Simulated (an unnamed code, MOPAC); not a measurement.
Molecule: TaH$_{4}$, charge 1, multiplicity 1. SMILES of the parent species: [TaH4]

Atoms: Ta1, H2, H3, H4, H5. Bonds: Ta1-H2, Ta1-H3, Ta1-H4, Ta1-H5.

Bond lengths (Å) and angles (degrees) optimised at PM6 with MOPAC; PM7 with MOPAC; PBE/6-31G* with LANL2DZ past Ar with the unnamed code; B3LYP/LANL2DZ with the unnamed code; B3LYP/6-31G* with LANL2DZ past Ar with the unnamed code; MP2/6-31G* with LANL2DZ past Ar with the unnamed code, each started from the B3LYP-D3(BJ)/def2-TZVP structure (unnamed code) of the last column. A row stands for all coordinates that are equal there. 6-31G* holds six Cartesian d functions. No wavenumbers were computed at PBE/6-31G* with LANL2DZ past Ar, B3LYP/LANL2DZ, MP2/6-31G* with LANL2DZ past Ar, so these may be saddle points.

```tsv
coordinate	PM6	PM7	PBE/6-31G* with LANL2DZ past Ar	B3LYP/LANL2DZ	B3LYP/6-31G* with LANL2DZ past Ar	MP2/6-31G* with LANL2DZ past Ar	B3LYP-D3(BJ)/def2-TZVP
Ta1-H2	1.782	1.873	1.717	1.713	1.710	1.726	1.736
H2-Ta1-H3	109.5	109.5	109.5	109.5	109.5	109.5	109.5
```

Mean signed difference of all 4 bond lengths from B3LYP-D3(BJ)/def2-TZVP: PM6 0.047 Å, PM7 0.137 Å, PBE/6-31G* with LANL2DZ past Ar -0.018 Å, B3LYP/LANL2DZ -0.022 Å, B3LYP/6-31G* with LANL2DZ past Ar -0.025 Å, MP2/6-31G* with LANL2DZ past Ar -0.009 Å.
